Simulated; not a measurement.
Band structure of LiMg (P1, 2 atoms in the cell).

```
LiMg
1.0
    1.54575     0.89244     5.08105
   -1.54575     0.89244     5.08105
    0.00000    -1.78488     5.08105
Li Mg
1 1
Direct
  0.97584   0.99715   0.01715
  0.52416   0.50285   0.48285
```

Computed with LDA (PW92), PAW files made with PBE (plane waves).

Settings: kpoints.mp_grid.grid = 9 9 9; hamiltonian.xc = lda; hamiltonian.pseudopotentials = {kind: paw} (an earlier, softer set of the program's PAW files); scf.occupations.method = gaussian; scf.occupations.width = 0.1 eV; kpoints.band_path.path = [[0.0, 0.0, 0.0], [0.5, 0.0, 0.0], [0.5, 0.18723307, -0.18723307]]; kpoints.band_path.npoints = 8.

The starting cell comes from a database of computed structures (which also holds hypothetical and non-ambient phases and stackings), without a prior relaxation at this level. Its atoms were displaced at random from the sites of space group no. 166.

Levels in eV from the Fermi level, bands 4 to 10:
```tsv
point	4	5	6	7	8	9	10
Γ	-42.60	-42.60	-5.71	-0.85	1.10	12.32	12.34
L	-42.61	-42.61	-0.98	-0.66	2.47	3.69	5.94
B1	-42.62	-42.61	0.42	0.93	1.44	2.16	4.94
```

Bands cross the Fermi level along this path, so the cell is metallic at this level.

Keys are those of the program.
